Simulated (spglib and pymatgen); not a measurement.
**NiPS3 structure problem**

The cell below is in an arbitrary setting: basis, origin, orientation and order of atoms are not standard.

```
NiPS3
1.0
    3.89321     0.00000     6.62143
    0.98344    -5.04202     6.62143
    0.00000   -10.08404     0.00000
Ni P S
2 2 6
Cartesian
  2.01872  -6.10402   7.54995
  2.01872 -12.82261   7.54995
  2.01504  -9.46332   6.45821
  1.03896  -4.42130   2.02026
  2.91820  -4.42130   9.06858
  1.01024  -7.71999   6.03212
  3.02720 -11.20665   9.06778
  1.01024 -11.20665   6.03212
  1.11924  -4.42130   6.03133
  3.02720  -7.71999   9.06778
```

Task: Find the space group, the conventional cell and the occupied Wyckoff positions.

Result: Monoclinic, point group 2/m, Pearson symbol mS20; the primitive cell holds 10 atoms. Sites, in one of the equivalent choices of origin:

Space group C2/m (No. 12); a = 5.8195 Å, b = 10.0840 Å, c = 6.8960 Å, α = γ = 90.00°, β = 106.22°

```
atom  site  symmetry       x       y       z
----  ----  --------  ------  ------  ------
Ni      4g         2  0.0000  0.3331  0.0000
P       4i         m  0.0552  0.0000  0.1649
S       8j         1  0.2492  0.1729  0.2292
S       4i         m  0.2305  0.5000  0.2294
```

Structure: Materials Project mp-676040, relaxed with DFT. Analysis: spglib and pymatgen, 0.01 Å.
